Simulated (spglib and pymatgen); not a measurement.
Y2AlNi2: a form to analyse

```yaml
crystal:
  lattice:
    - [-2.08472, 2.68938, 4.15824]
    - [2.08472, -2.68938, 4.15824]
    - [2.08472, 2.68938, -4.15824]
  atoms:
    - { symbol: Y, position: [0.70321, 0.20321, 0.50000] }
    - { symbol: Y, position: [0.29679, 0.79679, 0.50000] }
    - { symbol: Al, position: [0.00000, 0.00000, 0.00000] }
    - { symbol: Ni, position: [0.26788, 0.50000, 0.76788] }
    - { symbol: Ni, position: [0.73212, 0.50000, 0.23212] }
```

Question: Compute the reciprocal basis b1, b2, b3 (a_i·b_j = 2π δ_ij).

Answer: rows in 1/Å:
```
0.0000  1.1681  0.7555
1.5070  0.0000  0.7555
1.5070  1.1681  0.0000
```

Zone volume 2.660 Å⁻³.

Question: How many irreducible k-points remain of a Γ-centred 10×10×10 mesh, with time reversal?

Answer: 171 of 1000.

Structure: Materials Project mp-604516, relaxed with DFT. Worked out with spglib and pymatgen to 0.01 Å.
